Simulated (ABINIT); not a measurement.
ABINIT 10.0.3, DFT, PBE, plane waves, JTH v2.0 PBE PAW: diamond-structure Si, atoms displaced (Si32), 32 atoms. Basis and mesh were picked for this test and aren't claimed converged.

```yaml
cell: 10.86, 10.86, 5.43 Å; 90, 90, 90°
distance_to_the_nearest_atom: 2.25 to 2.37 Å
task: scf
ecut: 15 Ha
pawecutdg: 30 Ha
nband: 80
k mesh (ngkpt): 1×1×1
shiftk: 0×0×0
nstep: 100
tolvrs: 1e-09
occopt: 1
diemac: 12
prtwf: 0
prtden: 0
paral_kgb: 1
ranks over k-points and spins (np_spkpt): 1
ranks over bands (npband): 4
ranks over FFT planes (npfft): 3
bands a rank in one block (bandpp): 1
wfoptalg: 14
nline: 4 (default)
iscf: 17 (default)
npulayit: 7 (default)
diemix: 0.7 (default)
dielng: 1.07748 (default)
kptopt: 1 (default)
k-points after symmetry: 1
bands: 80
symmetry_operations: 1
```

Hardware: Intel Xeon 6 (Granite Rapids), 96 cores on 1 socket, 2 hardware threads a core, 3 L3 cache groups, 3 NUMA nodes.

Wall times, medians of two to five repeats, each run alone on the node (launch to exit). Processes are pinned to neighbouring cores unless said otherwise. Build: conda-forge: MPICH, OpenBLAS, FFTW3, no OpenMP, no ScaLAPACK. Other compilers and libraries give other times. Scratch files lie in a memory file system.

Started as
```bash
OMP_NUM_THREADS=1 mpirun -np 12 abinit run.abi
```
(12 ranks, paral_kgb = 1, np_spkpt = 1, npband = 4, npfft = 3, bandpp = 1, wfoptalg = 14) it takes 8.2 s and 13 SCF iterations.

Question: Predict the time once the run is changed to paral_kgb = 0, wfoptalg = 10 (default).

Answer: About 43 s (2 runs within 1 %): 5.2× as long. The largest move is in vtorho less vtowfk (density, occupations, waiting between k-points): 0.43 s to 32 s. As resolved by the program: wfoptalg 14 against 10. SCF iterations go from 13 to 15. Change in the result: energy under 0.001 meV/atom, forces (largest component) 0.083 meV/Å, pressure under 0.001 GPa.
